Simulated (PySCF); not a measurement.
Zero-point energy (kcal/mol) of eight compounds of closed-shell metals: PBE-D3(BJ) beside B3LYP-D3(BJ), computed with PySCF for isolated molecules in the bases named; differences from unrounded values. The eight are the first of their class met in an unordered collection, after screening for sound electronic states; none was chosen by its value. Each level has its own optimised geometry.

```
molecule                                                                                                                                          basis  B3LYP-D3(BJ)  PBE-D3(BJ)  difference
---------------------------------------------------------------------------------------------------------------------------------------------  --------  ------------  ----------  ----------
AlFH₄O₂SSi, SMILES [OH][Al]([OH])[S][SiH2]F                                                                                                    def2-SVP         31.47       30.55       -0.91
Al(AsH2)(F)(Me) (CH5AlAsF), SMILES [AsH2][Al]([CH3])[F]                                                                                        def2-SVP         33.48       32.64       -0.84
Al(F)(Cl)(Et) (C2H5AlClF), SMILES C[CH2][Al]([F])[Cl]                                                                                          def2-SVP         43.02       41.97       -1.06
Ga(H)(F)(vinyl) (C2H4FGa), SMILES C=[CH][GaH][F]                                                                                               def2-SVP         31.60       30.73       -0.87
C2H8AlN, SMILES [CH3][Al]([NH2])[CH3]                                                                                                          def2-SVP         60.25       58.87       -1.37
CH3BrZn, SMILES [CH3][Zn][Br]                                                                                                                  def2-SVP         22.63       22.15       -0.48
Ga(Cl)2(OH)(NH3) (Cl2GaH4NO), SMILES N.[OH][Ga]([Cl])[Cl] (of its parts, which are bonded in the computed structure), neutral, multiplicity 1  def2-SVP         34.22       33.34       -0.87
Al(H)3(OMe2) (C2H9AlO), SMILES COC.[AlH3] (of its parts, which are bonded in the computed structure), neutral, multiplicity 1                  def2-SVP         64.19       62.32       -1.87
```

PBE-D3(BJ) lies below B3LYP-D3(BJ) in 8 and above it in 0 of the eight; the mean signed difference is -1.03 and the largest -1.87 kcal/mol.
